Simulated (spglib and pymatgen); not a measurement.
# BaYMn₂O₅ in P4/mmm

Space group P4/mmm (No. 123); a = b = 3.9766 Å, c = 7.7866 Å, α = β = γ = 90.00°

```
atom  site  symmetry       x       y       z
----  ----  --------  ------  ------  ------
Ba      1a     4/mmm  0.0000  0.0000  0.0000
Y       1b     4/mmm  0.0000  0.0000  0.5000
Mn      2h       4mm  0.5000  0.5000  0.2671
O       1c     4/mmm  0.5000  0.5000  0.0000
O       4i      2mm.  0.0000  0.5000  0.3184
```

All O atoms are moved by 0.15 Å along [111], the rest is kept.

Q: Which space group has the crystal after this change?

A: Monoclinic, point group m (order 2, from 16), Pearson symbol mS18. Geometry alone; nothing is said of energy. Sites in one of the equivalent settings:

Space group Cm (No. 8); a = 5.6238 Å, b = 5.6238 Å, c = 7.7866 Å, α = 90.00°, β = 90.00°, γ = 90.00°

| atom | site | symmetry | x | y | z |
|---|---|---|---|---|---|
| Ba | 2a | m | 0.0000 | 0.0000 | 0.0000 |
| Y | 2a | m | 0.5000 | 0.5000 | 0.5000 |
| Mn | 2a | m | 0.0000 | 0.5000 | 0.2671 |
| Mn | 2a | m | 0.0000 | 0.5000 | 0.7329 |
| O | 2a | m | 0.0156 | 0.5000 | 0.0156 |
| O | 4b | 1 | 0.2656 | 0.2500 | 0.3340 |
| O | 4b | 1 | 0.2656 | 0.2500 | 0.6972 |

Structure: Materials Project mp-18850, relaxed with DFT. (spglib and pymatgen; tolerance 0.01 Å.)
